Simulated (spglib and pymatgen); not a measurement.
Space group P6₃/mmc (No. 194); a = b = 5.865 Å, c = 4.333 Å, α = β = 90.00°, γ = 120.00°

```json
[
 {"atom": "Sc", "site": "2d", "symmetry": "-6m2", "x": "0.6667", "y": "0.3333", "z": "0.2500"},
 {"atom": "Zn", "site": "6h", "symmetry": "mm2", "x": "0.1573", "y": "0.3147", "z": "0.2500"}
]
```

Question: How many optical modes are there at Γ, of which symmetry, and which show in IR and Raman spectra?

Answer: Point group 6/mmm, 8 atoms in the primitive cell, 24 modes. Γ = A1g + A2g + 2B1g + E1g + 3E2g + 2A2u + B1u + B2u + 3E1u + E2u. Acoustic: A2u + E1u. IR active: A2u + 2E1u. Raman active: A1g + E1g + 3E2g. Silent: A2g + 2B1g + B1u + B2u + E2u. (Labels as in phonopy's character tables, standard setting.)

Structure: Materials Project mp-862260, relaxed with DFT. By spglib and pymatgen, symprec 0.01 Å.
